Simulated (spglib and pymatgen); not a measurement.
Space group Pnma (No. 62); a = 7.5003 Å, b = 15.3482 Å, c = 8.0752 Å, α = β = γ = 90.00°

| atom | site | symmetry | x | y | z |
|---|---|---|---|---|---|
| Li | 4c | .m. | 0.1569 | 0.2500 | 0.5330 |
| Pr | 8d | 1 | 0.0257 | 0.6015 | 0.1901 |
| Pr | 8d | 1 | 0.3243 | 0.1282 | 0.1784 |
| Ge | 8d | 1 | 0.1567 | 0.0365 | 0.4680 |
| Ge | 4c | .m. | 0.0143 | 0.2500 | 0.0789 |
| Ge | 4c | .m. | 0.2285 | 0.7500 | 0.3682 |

Q: How many optical modes are there at Γ, of which symmetry, and which show in IR and Raman spectra?

A: Point group mmm, 36 atoms in the primitive cell, 108 modes. Γ = 15Ag + 12B1g + 15B2g + 12B3g + 12Au + 15B1u + 12B2u + 15B3u. Acoustic: B1u + B2u + B3u. IR active: 14B1u + 11B2u + 14B3u. Raman active: 15Ag + 12B1g + 15B2g + 12B3g. Silent: 12Au. (Labels as in phonopy's character tables, standard setting.)

The structure is the DFT-relaxed one (GGA, GGA+U or r2SCAN) of Materials Project entry mp-1197150. Analysis: spglib and pymatgen, 0.01 Å.
